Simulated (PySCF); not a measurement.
Gas-phase reaction: InH3 + 2 InI3 = 3 InI + 3 HI

Method: PySCF energies (xtb for GFN2) plus ideal-gas RRHO corrections (1 bar). † marks an energy on the PBE0/def2-TZVP geometry and frequencies; other levels use their own. MP2 and CCSD(T) freeze the core. All species are closed-shell singlets. I, In: scalar-relativistic def2 core potential, no spin-orbit coupling. InH3: computed as isolated molecules; such fragments, hydroxides, amides, oligomers or adducts are transient or little studied in the gas. MP2 isn't extrapolated to the basis-set limit. CCSD(T) isn't extrapolated to the basis-set limit.

```json
[
 {"level": "BLYP/def2-TZVP†", "ΔH°(298 K), kJ": "18"},
 {"level": "CCSD(T)/def2-TZVPP†", "ΔH°(298 K), kJ": "157"},
 {"level": "GFN2-xTB", "ΔH°(298 K), kJ": "(withheld)"},
 {"level": "MP2/def2-SVP†", "ΔH°(298 K), kJ": "(withheld)"},
 {"level": "PBE/def2-TZVP†", "ΔH°(298 K), kJ": "110"},
 {"level": "PBE0/def2-SVP†", "ΔH°(298 K), kJ": "143"},
 {"level": "PBE0/def2-TZVP", "ΔH°(298 K), kJ": "(withheld)"}
]
```

### Question
Some entries are withheld; supply them.

### Answer

- GFN2-xTB, ΔH°(298 K), kJ: -32
- MP2/def2-SVP†, ΔH°(298 K), kJ: 220
- PBE0/def2-TZVP, ΔH°(298 K), kJ: 156
